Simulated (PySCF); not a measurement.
Gas-phase reaction: Mo2O6 + 3 H2O2 ⇌ 2 MoO2(OH)2 + 2 HO2

Method: PySCF energies (xtb for GFN2) plus ideal-gas RRHO corrections (1 bar). S°(298 K) at PBE0/def2-TZVP differs from the NASA 1993 table for H2O2 (-8 J/mol/K); whether the harmonic model or the table's entry is off was not settled. † marks an energy on the PBE0/def2-TZVP geometry and frequencies; other levels use their own. Open shells (unrestricted): HO2 (multiplicity 2); the rest are closed-shell singlets. GFN2 has no spin-polarisation term. B3LYP is the form with VWN-RPA correlation. Mo: scalar-relativistic def2 core potential, no spin-orbit coupling. No R ln 2 is added for the mirror-image form of H2O2, MoO2(OH)2. The harmonic model lacks anharmonicity and excited electronic states, which grow with temperature; levels with a mode under 35 cm⁻¹ are left out. Internal rotation in H2O2 is treated as a harmonic vibration of one conformer, which makes the entropy rough. Soft modes under 120 cm⁻¹ make the harmonic entropy rough for Mo2O6. Warning, point group unlike the PBE0 one: H2O2, MoO2(OH)2 (GFN2-xTB).

```
level               ΔE electronic, kJ  ΔH°(298 K), kJ  ΔS°(298 K), J/K  ΔG°(1600 K), kJ
------------------  -----------------  --------------  ---------------  ---------------
B3LYP/def2-TZVP†                 -201            -218               55             -325
BLYP/def2-TZVP†                  -192            -209               55             -315
GFN2-xTB                           26               8               33              -61
HF/def2-TZVP†                    -347            -364               55             -471
M06-2X/def2-TZVP†                -176            -192               55             -299
ωB97X-V/def2-TZVP†               -187            -204               55             -310
```
ΔH° is lowest at HF/def2-TZVP† and highest at GFN2-xTB. No reference value is set beside these.
